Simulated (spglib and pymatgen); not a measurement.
A powder of Rb3Os2Br9 is hexagonal.

Simulated powder pattern, Mo Kα, λ = 0.71073 Å (kinematic, ideal powder, no thermal factors, no anomalous dispersion; the 18 strongest lines at most, above 1 %, up to 2θ = 45°):

```tsv
2θ (°)	I/Imax (%)
4.47	25
6.28	26
6.67	100
10.89	24
12.84	24
13.36	27
14.27	61
15.46	44
16.82	18
16.87	19
17.33	13
20.12	16
20.17	28
21.05	15
21.88	48
21.98	16
26.22	11
35.08	11
```

**Question.** Assign Miller indices and find the cell.

**Answer.** Centring P, a = b = 7.489 Å, c = 18.221 Å, α = β = 90.00°, γ = 120.00°. Lines: 4.47° (0002), 6.28° (1 0 -1 0), 6.67° (1 0 -1 1), 10.89° (1 1 -2 0), 12.84° (1 0 -1 5), 13.36° (2 0 -2 2), 14.27° (2 0 -2 3), 15.46° (2 0 -2 4), 16.82° (2 1 -3 1), 16.87° (2 0 -2 5), 17.33° (1 1 -2 6), 20.12° (2 1 -3 5), 20.17° (2 0 -2 7), 21.05° (1 1 -2 8), 21.88° (2 2 -4 0), 21.98° (2 0 -2 8), 26.22° (4 0 -4 3), 35.08° (2 2 -4 12). The structure behind the pattern has space group P6₃/mmc (No. 194); the lines alone need not fix it.

Coordinates from mp-30167 of the Materials Project (computed, not measured). Worked out with spglib and pymatgen to 0.01 Å.
